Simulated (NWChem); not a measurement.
```tsv
	SMILES	formula	geometry optimised at
A	O[Si](Cl)(O)O	SiH3O3Cl	PBE0/def2-SVP
B	C/N=C/B(O)F	C2H5BFNO	PBE0/def2-SVP
C	[NH2][Ti](=[O])[Cl]	TiNH2OCl	B3LYP/6-31G* (spherical d)
D	FC(=C)I	C2H2FI	PBE0/def2-SVP
```

Q: Rank by dipole moment, lowest first, as NWChem gives it at PBE/def2-SVP; def2 core potentials past Kr. Flexible species stand in one conformer each, which need not be the lowest.

A: A (0.47 D), D (0.95 D), B (1.20 D), C (3.64 D)
